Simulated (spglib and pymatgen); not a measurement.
Space group Pnma (No. 62); a = 9.2864 Å, b = 2.9574 Å, c = 10.7297 Å, α = β = γ = 90.00°

| atom | site | symmetry | x | y | z |
|---|---|---|---|---|---|
| Ca | 4c | .m. | 0.2434 | 0.7500 | 0.3459 |
| V | 4c | .m. | 0.0639 | 0.7500 | 0.1145 |
| V | 4c | .m. | 0.4175 | 0.2500 | 0.1054 |
| O | 4c | .m. | 0.2061 | 0.2500 | 0.1648 |
| O | 4c | .m. | 0.1172 | 0.2500 | 0.4775 |
| O | 4c | .m. | 0.0231 | 0.2500 | 0.7181 |
| O | 4c | .m. | 0.4180 | 0.2500 | 0.4279 |

The cell is strained by +3 % along [001]; perpendicular directions and fractional coordinates are kept.

Problem. Which space group has the crystal after this change?

Solution. Orthorhombic, point group mmm (order 8, from 8), Pearson symbol oP28. Sites in one of the equivalent settings:

Space group Pnma (No. 62); a = 9.286 Å, b = 2.957 Å, c = 11.052 Å, α = β = γ = 90.00°

```csv
atom,site,symmetry,x,y,z
Ca,4c,.m.,0.2434,0.7500,0.3459
V,4c,.m.,0.0639,0.7500,0.1145
V,4c,.m.,0.4175,0.2500,0.1054
O,4c,.m.,0.2061,0.2500,0.1648
O,4c,.m.,0.1172,0.2500,0.4775
O,4c,.m.,0.0231,0.2500,0.7181
O,4c,.m.,0.4180,0.2500,0.4279
```

Structure: Materials Project mp-504712, relaxed with DFT. By spglib and pymatgen, symprec 0.01 Å.
